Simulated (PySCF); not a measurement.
Gas-phase reaction: (CH3)2SiH2 + 2 H2CSiH2 + 2 CH3CCl3 ⇌ 2 C4H8 (isobutene) + 3 SiH2Cl2

Method: PySCF energies plus ideal-gas RRHO corrections (1 bar). † marks an energy on the PBE0/def2-TZVP geometry and frequencies; other levels use their own. MP2 freezes the core. 6-31G* has spherical d functions here. All species are closed-shell singlets. B3LYP is the form with VWN-RPA correlation. H2CSiH2: computed as isolated molecules; such fragments, hydroxides, amides, oligomers or adducts are transient or little studied in the gas. MP2 isn't extrapolated to the basis-set limit.

```json
[
 {"level": "B3LYP/6-31G*", "ΔH°(298 K), kJ": "-960"},
 {"level": "B3LYP/def2-TZVP†", "ΔH°(298 K), kJ": "-994"},
 {"level": "BLYP/def2-TZVP†", "ΔH°(298 K), kJ": "-953"},
 {"level": "HF/6-31G*", "ΔH°(298 K), kJ": "-1102"},
 {"level": "HF/def2-TZVP†", "ΔH°(298 K), kJ": "-1131"},
 {"level": "MP2/def2-SVP†", "ΔH°(298 K), kJ": "?"},
 {"level": "PBE0/def2-QZVP†", "ΔH°(298 K), kJ": "?"},
 {"level": "PBE0/def2-TZVP", "ΔH°(298 K), kJ": "-983"},
 {"level": "r2SCAN/def2-TZVP†", "ΔH°(298 K), kJ": "?"},
 {"level": "ωB97M-V/def2-TZVP†", "ΔH°(298 K), kJ": "?"}
]
```

Problem. Fill in the missing entries.

Solution. 
- MP2/def2-SVP†, ΔH°(298 K), kJ: -977
- PBE0/def2-QZVP†, ΔH°(298 K), kJ: -983
- r2SCAN/def2-TZVP†, ΔH°(298 K), kJ: -980
- ωB97M-V/def2-TZVP†, ΔH°(298 K), kJ: -987
